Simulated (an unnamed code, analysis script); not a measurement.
# From E(q) to J by hand: MnS

Spin spirals of MnS were computed at several wavevectors. Derive the leading couplings by hand from a few of them, and predict one that is withheld.

Calculated with the unnamed code; PBEsol with U = 4 eV on Mn d (ortho-atomic projectors), PAW set soft_1.

Experimental background.

“Single-Crystal and Powder Neutron Diffraction Study of FeXMn1-XS Solid Solutions” (2011, arxiv:1108.4537) reports for MnS, rock salt, by neutron diffraction (x = 0): ordering temperature (Neel temperature) 150 K.

The database entry behind the starting cell differs from later determinations by our own check (an axis about 0.2 % short against later determinations), so it need not match the best structure at ambient conditions.

## 1. Starting point

It takes space group Fm-3m (No. 225, cubic). The conventional cell has a = 5.209 Å, b = 5.209 Å, c = 5.209 Å, α = 90.00°, β = 90.00°, γ = 90.00°. Mn has 6 S at 2.60 Å nearest. Nearest to S lie 6 Mn at 2.60 Å. Farther neighbours and most contacts between anions are not listed.

Structure file:

```cif
data_structure
_symmetry_space_group_name_H-M 'P 1'
_symmetry_Int_Tables_number 1
_cell_length_a 3.6833
_cell_length_b 3.6833
_cell_length_c 3.6833
_cell_angle_alpha 60.000
_cell_angle_beta 60.000
_cell_angle_gamma 60.000
_cell_volume 35.33
loop_
_atom_site_label
_atom_site_type_symbol
_atom_site_fract_x
_atom_site_fract_y
_atom_site_fract_z
_atom_site_occupancy
Mn1 Mn 0.00000 0.00000 0.00000 1
S2 S 0.50000 0.50000 0.50000 1
```

## 2. One of the runs

The input, input.yaml:

```yaml
crystal:
  lattice:
    - [0.0, 2.6045, 2.6045]
    - [2.6045, 0.0, 2.6045]
    - [2.6045, 2.6045, 0.0]
  atoms:
    - { symbol: Mn, position: [0.0, 0.0, 0.0], spin: 4.49, spin_axis: [1.0, 0.0, 0.0] }
    - { symbol: S, position: [0.5, 0.5, 0.5] }
kpoints:
  mp_grid: { grid: [8, 8, 8] }
hamiltonian:
  xc: pbesol
  hubbard:
    projectors: ortho-atomic
    sites: [{ species: Mn, l: d, u_eff: 4.0 }]
  pseudopotentials: { kind: paw, paw: { folder: soft_1 }, xc_functional: pbe }
scf:
  occupations: { method: fermi_dirac, width: 0.05 }
  max_iter: 120
  convergence: { dr2_threshold: 1.0e-08 }
basis:
  ecutwfc: 420.0
magnetization:
  noncollinear: true
  spin_spiral: { q: [0.5, 0.5, 0.75] }
checkpoint:
  read: start
```

Command:

```sh
$ dft run input.yaml --threads 1 --pin off --max-ram 2560MiB --backend cpu --events-out ev --progress --plain --runs-dir out
```

Numbers of over 12 decimals in the logs are rounded to 6 here.

Output:

```text
[...]
E_vhub       = -9.317014  (the Hubbard potential's part of the band-sum identity)
  E_paw        = -1894.840249  (= ΣΔE_a)
  E_vpaw       = -365.074555  (= ΣTr[D̂ρ^β])
  E_aug_tail   = 0.000096  (compensation charges beyond the density's cutoff)
  E_ewald      = -1925.114175
  E_core_change = 0.231600  (= ΣΔE_core)
  E_smearing   = -0.000000  (= −TS)
  E_closure    = 0.000000  (closes the sum)
  Σ components = -4753.674365   (vs F -4753.674365, Δ=0.00e0)
[key lines of the parts left out:]
SCF converged after 7 iterations
Magnetization: |M| = 4.0804 μB,  M = (+4.0804, -0.0000, +0.0000) μB
Free energy (F): -4753.674365 eV
Fermi energy:    10.640445 eV
```

Run time: 2.3 min. Hardware: 1 thread of Arm Neoverse V2, shared host; peak memory 1.5 GiB.

## 3. The energies

All runs are this input with another q; energies count from q = 0, for the one Mn atom of the cell, with the moments at 90° to the axis. The moment in the atom's sphere stays within 3 % of 4.49 μB.

| q (reciprocal lattice) | E(q) − E(0) (meV) |
| --- | --- |
| (0.25, 0, 0.25) | ? |
| (0.5, 0, 0.5) | -17.47 |
| (0.5, 0.25, 0.5) | -39.15 |
| (0.5, 0.25, 0.75) | -35.86 |
| (0.25, 0.25, 0.5) | -46.49 |
| (0, 0, 0.25) | -35.57 |
| (0.5, 0.5, 0.5) | -53.64 |

Wanted: the energy at q = (0.25, 0, 0.25).

## 4. The model

With E = −Σ J_ij e_i·e_j over ordered pairs of unit vectors, a spiral of cone angle θ has e_i·e_j = cos²θ + sin²θ cos(2π q·n) for atoms a lattice vector n apart. So E(q) − E(0) = sin²θ Σ_shells J_s c_s(q), with c_s(q) = Σ_n [1 − cos(2π q·n)] over the vectors of shell s; here sin²θ = 1.

The nearest 3 shells of Mn: 12 atoms at 3.68 Å, 6 atoms at 5.21 Å and 24 atoms at 6.38 Å.

| q | c_1 | c_2 | c_3 |
| --- | --- | --- | --- |
| (0.25, 0, 0.25) | 8 | 4 | 32 |
| (0.5, 0, 0.5) | 16 | 0 | 32 |
| (0.5, 0.25, 0.5) | 14 | 6 | 24 |
| (0.5, 0.25, 0.75) | 16 | 4 | 16 |
| (0.25, 0.25, 0.5) | 12 | 8 | 24 |
| (0, 0, 0.25) | 6 | 6 | 24 |
| (0.5, 0.5, 0.5) | 12 | 12 | 24 |

## 5. Solving for the couplings

3 wavevectors fix 3 couplings:

- 16 J_1 + 0 J_2 + 32 J_3 = -17.47 meV, at q = (0.5, 0, 0.5)
- 16 J_1 + 4 J_2 + 16 J_3 = -35.86 meV, at q = (0.5, 0.25, 0.75)
- 12 J_1 + 12 J_2 + 24 J_3 = -53.64 meV, at q = (0.5, 0.5, 0.5)

The solution is J_1 = -1.70 meV, J_2 = -3.38 meV and J_3 = 0.305 meV. The other points test it:

| q | from the model (meV) | computed (meV) |
| --- | --- | --- |
| (0.5, 0.25, 0.5) | -36.77 | -39.15 |
| (0.25, 0.25, 0.5) | -40.13 | -46.49 |
| (0, 0, 0.25) | -23.16 | -35.57 |

At the withheld point, 8 × (-1.70) + 4 × (-3.38) + 32 × (0.305) = -17.4 meV.

## 6. An ordering temperature

In mean field, classical unit spins order at k_BT = (2/3) J(q*), where J(q) = J(0) − Σ J_s c_s(q) and q* makes it largest. Here J(0) = 12 × (-1.70) + 6 × (-3.38) + 24 × (0.305) = -33.4 meV. On a grid of twelfths the sum Σ J_s c_s is lowest, -53.6 meV, at q* = (0, 0, 0.5) (or a point equivalent to it), so J(q*) = 20.27 meV. T = 2 × 20.27 / (3 × 0.08617) = 157 K.

## 7. Summary of results

* predicted at the withheld point: -17.4 meV
* computed there: -31.2 meV
* J_1: -1.70 meV
* J_2: -3.38 meV
* J_3: 0.305 meV
* mean-field temperature by hand: 157 K

**Reading.** The model predicts -17.4 meV at the withheld point, and the run gave -31.2 meV, a miss of 26 % of the energy range, so the prediction fails. The points that fix the couplings were chosen among well-conditioned sets, weighing the miss at the visible test points against simple coefficients; there 3 shells miss by up to 12 meV, 23 % of the range. That is too much: this solution does not describe the spirals, and its couplings and temperature are no more than a scale. A least-squares fit of 5 shells to the points with a result, r.m.s. miss 0.16 meV, gives J_1 = -0.647, J_2 = -3.36 and J_3 = -0.129 meV and 117 K. Mean field leaves out fluctuations and runs high. No spin–orbit coupling is included.

Comparison with the measured values:

```
                quantity  measured  mean field on the full fit
ordering temperature (K)       150               117 (-21.9 %)
```

Measured values from arxiv:1108.4537 (2011).

Verdict: The ordering temperature is off by -21.9 %: a clear miss. Mean-field temperatures run high for given couplings and spin length. No cell relaxation is part of this session.

[Logs and program files are shortened in this print: banners, set-up blocks, solver, clock and traceback lines can be left out without a mark of their own.]

[Logs are printed without paths, hosts, clocks, repeated set-up lines and the standing remarks that a program may print on its own settings, such as how far it seeks lower states.]

[Hosts, paths, dates, database ids (printed as entryN), source tags and the programs' standing remarks are cut or masked in the printed files.]
